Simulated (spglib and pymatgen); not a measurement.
Simulated powder pattern, Cu Kα, λ = 1.54184 Å (kinematic, ideal powder, no thermal factors, no anomalous dispersion; the 14 strongest lines at most, above 1 %, up to 2θ = 90°):

```
2θ (°)  I/Imax (%)
------  ----------
11.14           73
17.58           26
20.86           34
22.39           14
28.61           15
29.76           14
33.86           33
34.77           18
35.59           26
38.40          100
49.94           22
60.58           11
65.79           19
72.28           12
```

### Question
Which structure gives this pattern?
A) Li5Mg, P-6m2 (No. 187), a = b = 3.0622 Å, c = 15.3228 Å, α = β = 90.00°, γ = 120.00°
B) Li5Mg, P-62m (No. 189), a = b = 5.2741 Å, c = 5.0532 Å, α = β = 90.00°, γ = 120.00°
C) Li5Mg, Amm2 (No. 38), a = 5.0451 Å, b = 3.0573 Å, c = 15.8836 Å, α = β = γ = 90.00°
D) Li5Mg, Cm (No. 8), a = 11.5229 Å, b = 3.0428 Å, c = 7.2692 Å, α = γ = 90.00°, β = 105.98°

### Answer
C, Li5Mg, Amm2 (No. 38), a = 5.0451 Å, b = 3.0573 Å, c = 15.8836 Å, α = β = γ = 90.00°

Other candidates: Li5Mg, DFT-relaxed, Materials Project mp-1094590; Li5Mg, DFT-relaxed, Materials Project mp-865604; Li5Mg, DFT-relaxed, Materials Project mp-976944.

The structure is the DFT-relaxed one (GGA, GGA+U or r2SCAN) of Materials Project entry mp-977122. Analysis: spglib and pymatgen, 0.01 Å.
